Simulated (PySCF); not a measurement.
Gas-phase reaction: ZrCl3OH + HOCl = ZrCl2(OH)2 + Cl2

Energies from PySCF, thermal terms from the rigid-rotor harmonic-oscillator model, ideal gas at 1 bar. † marks an energy on the PBE0/def2-TZVP geometry and frequencies. CCSD(T) freezes the core. All species are closed-shell singlets. B3LYP is the form with VWN-RPA correlation. Zr: scalar-relativistic def2 core potential, no spin-orbit coupling. ZrCl3OH, ZrCl2(OH)2: computed as isolated molecules; such fragments, hydroxides, amides, oligomers or adducts are transient or little studied in the gas. CCSD(T) isn't extrapolated to the basis-set limit; its ΔH°(298 K) is -47.9 kJ in def2-SVP and -47.1 kJ in def2-TZVPP. The harmonic model lacks anharmonicity and excited electronic states, which grow with temperature; levels with a mode under 35 cm⁻¹ are left out. Soft modes under 120 cm⁻¹ make the harmonic entropy rough for ZrCl3OH, ZrCl2(OH)2.

ΔH° and ΔS° at 298 K: B3LYP/def2-TZVP† -52 kJ, -5 J/K; CCSD(T)/def2-SVP† -48 kJ, -5 J/K; CCSD(T)/def2-TZVPP† -47 kJ, -5 J/K; M06-2X/def2-TZVP† -52 kJ, -5 J/K.

Task: With the heat capacities included, give log10 K (1 bar) at 500, 1000, 1200, 1600, 2000 K from B3LYP/def2-TZVP†, CCSD(T)/def2-SVP†, CCSD(T)/def2-TZVPP†, M06-2X/def2-TZVP†.

Result: 
```json
[
 {"T (K)": "500", "B3LYP/def2-TZVP†": "5.2", "CCSD(T)/def2-SVP†": "4.8", "CCSD(T)/def2-TZVPP†": "4.7", "M06-2X/def2-TZVP†": "5.2"},
 {"T (K)": "1000", "B3LYP/def2-TZVP†": "2.7", "CCSD(T)/def2-SVP†": "2.5", "CCSD(T)/def2-TZVPP†": "2.4", "M06-2X/def2-TZVP†": "2.6"},
 {"T (K)": "1200", "B3LYP/def2-TZVP†": "2.3", "CCSD(T)/def2-SVP†": "2.1", "CCSD(T)/def2-TZVPP†": "2.1", "M06-2X/def2-TZVP†": "2.2"},
 {"T (K)": "1600", "B3LYP/def2-TZVP†": "1.8", "CCSD(T)/def2-SVP†": "1.6", "CCSD(T)/def2-TZVPP†": "1.6", "M06-2X/def2-TZVP†": "1.8"},
 {"T (K)": "2000", "B3LYP/def2-TZVP†": "1.5", "CCSD(T)/def2-SVP†": "1.4", "CCSD(T)/def2-TZVPP†": "1.4", "M06-2X/def2-TZVP†": "1.5"}
]
```
